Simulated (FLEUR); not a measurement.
FLEUR MaX-8.1, DFT, PBE, spin-polarised, all-electron FLAPW, scalar-relativistic valence: a generated cell (prototype structure at a guessed volume, not a measured phase) of FeMo (space group P1 as run), 2 atoms, spin-polarised from a ferromagnetic start. Basis and mesh were picked for this test and aren't claimed converged.

```json
{
 "cell": "2.72, 2.72, 3.56 Å; 90, 90, 90°",
 "task": "ground state",
 "k mesh": "8×8×6",
 "jspins": "2",
 "itmax": "100",
 "minDistance": "0.0001 me/bohr^3",
 "fermiSmearingEnergy": "0.004 Hartree",
 "k-points after symmetry (for each spin)": "196",
 "basis_functions": "124",
 "bands": "24",
 "symmetry_operations": "1",
 "Kmax (1/bohr)": "3.4"
}
```

Settings of this run: imix = straight, alpha = 0.2, maxIterBroyd = 15, precondParam = 0, spinf = 2; 4 ranks.

```tsv
iteration	distance (me/bohr^3)
1	41.14802377
2	67.02088762
3	134.79440577
4	181.39088832
5	188.27450052
6	177.00376961
7	179.99859111
8	178.31596466
9	179.17505273
10	178.63821509
11	178.97345331
12	178.82522937
13	178.96486940
14	178.92972316
…	…
51	179.12010910
52	179.12015423
53	179.12015121
54	179.12015594
55	179.12015428
56	179.12018129
57	179.12017582
58	179.12018951
…	…
93	179.12022953
94	179.12022947
95	179.12022943
96	179.12022940
97	179.12022936
98	179.12022934
99	179.12022930
100	179.12022929
```

The run ended with the distance of the densities over minDistance after 100 iterations.

Question: Which change of settings makes this cycle converge?

Answer: Several could match; the one computed here: imix = Anderson (default) (36 iterations), all else kept. With more settings changed, the fewest of all runs of this system: imix = Anderson (default), alpha = 0.3 (26). Counts are of single runs.
